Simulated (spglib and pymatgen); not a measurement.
NdCuSn in P6₃mc

Space group P6₃mc (No. 186); a = 4.583 Å, b = 4.583 Å, c = 7.657 Å, α = 90.00°, β = 90.00°, γ = 120.00°

```csv
atom,site,symmetry,x,y,z
Nd,2a,3m.,0.0000,0.0000,0.4921
Cu,2b,3m.,0.6667,0.3333,0.2998
Sn,2b,3m.,0.3333,0.6667,0.2242
```

In the conventional cell, repeated periodically, the Cu atom at (0.6667, 0.3333, 0.2998) of the first cell is removed; no atom relaxes.

Give the symmetry of the changed crystal and its independent sites.

Trigonal, point group 3m (order 6, from 12), Pearson symbol hP5. Sites in one of the equivalent settings:

Space group P3m1 (No. 156); a = 4.583 Å, b = 4.583 Å, c = 7.657 Å, α = 90.00°, β = 90.00°, γ = 120.00°

```json
[
 {"atom": "Nd", "site": "1a", "symmetry": "3m.", "x": "0.0000", "y": "0.0000", "z": "0.9921"},
 {"atom": "Nd", "site": "1a", "symmetry": "3m.", "x": "0.0000", "y": "0.0000", "z": "0.4921"},
 {"atom": "Cu", "site": "1b", "symmetry": "3m.", "x": "0.3333", "y": "0.6667", "z": "0.7998"},
 {"atom": "Sn", "site": "1c", "symmetry": "3m.", "x": "0.6667", "y": "0.3333", "z": "0.7242"},
 {"atom": "Sn", "site": "1b", "symmetry": "3m.", "x": "0.3333", "y": "0.6667", "z": "0.2242"}
]
```

Coordinates from mp-20774 of the Materials Project (computed, not measured). By spglib and pymatgen, symprec 0.01 Å.
